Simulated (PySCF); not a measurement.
Gas-phase reaction: 3 BH2F → B2H6 + BF3

Computed with PySCF and rigid-rotor harmonic-oscillator thermochemistry at 1 bar. † marks an energy on the PBE0/def2-TZVP geometry and frequencies; other levels use their own. CCSD(T) freezes the core. All species are closed-shell singlets. BH2F: computed as isolated molecules; such fragments, hydroxides, amides, oligomers or adducts are transient or little studied in the gas. CCSD(T) isn't extrapolated to the basis-set limit; its ΔH°(298 K) is -159.8 kJ in def2-SVP and -166.9 kJ in def2-TZVPP. The harmonic model lacks anharmonicity and excited electronic states, which grow with temperature; levels with a mode under 35 cm⁻¹ are left out.

| level | ΔE electronic, kJ | ΔH°(298 K), kJ | ΔS°(298 K), J/K | ΔG°(1600 K), kJ |
|---|---|---|---|---|
| CCSD(T)/def2-SVP† | -173 | -160 | -181 | 121 |
| M06-2X/def2-TZVP† | -185 | -171 | -181 | 110 |
| PBE/def2-SVP | -203 | -192 | -179 | 83 |
| PBE0/def2-QZVP† | -204 | -190 | -181 | 90 |
| PBE0/def2-TZVP | -204 | -191 | -181 | 90 |
| LDA/def2-TZVP† | -270 | -256 | -181 | 25 |
ΔH° is lowest at LDA/def2-TZVP† and highest at CCSD(T)/def2-SVP†. No reference value is set beside these.
